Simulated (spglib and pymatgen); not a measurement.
**YbCoGe₂ in Cmcm**

Space group Cmcm (No. 63); a = 4.2067 Å, b = 16.7746 Å, c = 4.1157 Å, α = 90.00°, β = 90.00°, γ = 90.00°

| atom | site | symmetry | x | y | z |
|---|---|---|---|---|---|
| Yb | 4c | m2m | 0.0000 | 0.1084 | 0.2500 |
| Co | 4c | m2m | 0.0000 | 0.3194 | 0.2500 |
| Ge | 4c | m2m | 0.0000 | 0.4554 | 0.2500 |
| Ge | 4c | m2m | 0.0000 | 0.2492 | 0.7500 |

Generate every atomic position in the conventional cell.

16 atoms, in fractional coordinates:

```csv
atom,x,y,z
Yb,0.0000,0.1084,0.2500
Yb,0.0000,0.8916,0.7500
Yb,0.5000,0.3916,0.7500
Yb,0.5000,0.6084,0.2500
Co,0.0000,0.3194,0.2500
Co,0.0000,0.6806,0.7500
Co,0.5000,0.1806,0.7500
Co,0.5000,0.8194,0.2500
Ge,0.0000,0.4554,0.2500
Ge,0.0000,0.5446,0.7500
Ge,0.5000,0.0446,0.7500
Ge,0.5000,0.9554,0.2500
Ge,0.0000,0.2492,0.7500
Ge,0.0000,0.7508,0.2500
Ge,0.5000,0.2508,0.2500
Ge,0.5000,0.7492,0.7500
```

Structure: Materials Project mp-1086674, relaxed with DFT. Analysis: spglib and pymatgen, 0.01 Å.
